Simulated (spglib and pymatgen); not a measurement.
Space group P4mm (No. 99); a = b = 3.899 Å, c = 7.945 Å, α = β = γ = 90.00°

| atom | site | symmetry | x | y | z |
|---|---|---|---|---|---|
| Ba | 1b | 4mm | 0.5000 | 0.5000 | 0.9978 |
| Y | 1b | 4mm | 0.5000 | 0.5000 | 0.4640 |
| Fe | 1a | 4mm | 0.0000 | 0.0000 | 0.7053 |
| Cu | 1a | 4mm | 0.0000 | 0.0000 | 0.2551 |
| O | 2c | 2mm. | 0.0000 | 0.5000 | 0.6362 |
| O | 2c | 2mm. | 0.0000 | 0.5000 | 0.2765 |
| O | 1a | 4mm | 0.0000 | 0.0000 | 0.9403 |

The cell is strained by -2 % along [100]; perpendicular directions and fractional coordinates are kept.

### Question
Which space group has the crystal after this change?

### Answer
Orthorhombic, point group mm2 (order 4, from 8), Pearson symbol oP9. (No energy is implied.) Sites in one of the equivalent settings:

Space group Pmm2 (No. 25); a = 3.821 Å, b = 3.899 Å, c = 7.945 Å, α = 90.00°, β = 90.00°, γ = 90.00°

```csv
atom,site,symmetry,x,y,z
Ba,1d,mm2,0.5000,0.5000,0.9978
Y,1d,mm2,0.5000,0.5000,0.4640
Fe,1a,mm2,0.0000,0.0000,0.7053
Cu,1a,mm2,0.0000,0.0000,0.2551
O,1c,mm2,0.5000,0.0000,0.6362
O,1b,mm2,0.0000,0.5000,0.6362
O,1c,mm2,0.5000,0.0000,0.2765
O,1b,mm2,0.0000,0.5000,0.2765
O,1a,mm2,0.0000,0.0000,0.9403
```

The structure is the DFT-relaxed one (GGA, GGA+U or r2SCAN) of Materials Project entry mp-505589. Analysis: spglib and pymatgen, 0.01 Å.
